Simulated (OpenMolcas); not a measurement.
System: [NbF4], a model complex in vacuum: square planar, Nb–F 1.80 Å; shape imposed, not necessarily the one it adopts.

```xyz
5

Nb     0.0000     0.0000     0.0000
F      1.8000     0.0000     0.0000
F     -1.8000     0.0000     0.0000
F      0.0000     1.8000     0.0000
F      0.0000    -1.8000     0.0000
```

Total charge 0.

**Question.** Write the OpenMolcas input for a CASSCF on the 4d orbitals of Nb, averaged over all states of the highest spin that this space holds, in ANO-RCC-VDZP with RICD, no symmetry, and integrals for a later spin-orbit step. Starting orbitals come from a file.

**Answer.** Nb4+ has 1 active electrons in 5 orbitals; the highest spin is the doublet, with 5 states.

```
&GATEWAY
Coord
5
Angstrom
Nb     0.000000     0.000000     0.000000
F      1.800000     0.000000     0.000000
F     -1.800000     0.000000     0.000000
F      0.000000     1.800000     0.000000
F      0.000000    -1.800000     0.000000
Basis = ANO-RCC-VDZP
Group = NoSym
NoMove
RICD
AMFI
AngMom = 0.0 0.0 0.0
&SEWARD
* start.h5: active orbitals start as Nb1 4d, inactive ones as the lowest guess orbitals orthogonal to them
&RASSCF
FileOrb = start.h5
Spin = 2
NActEl = 1 0 0
Inactive = 38
RAS2 = 5
CIRoot = 5 5 1
Iter = 200 100
OrbListing = nothing
PrWf = 0.1
```

This input converged in 16 iterations.
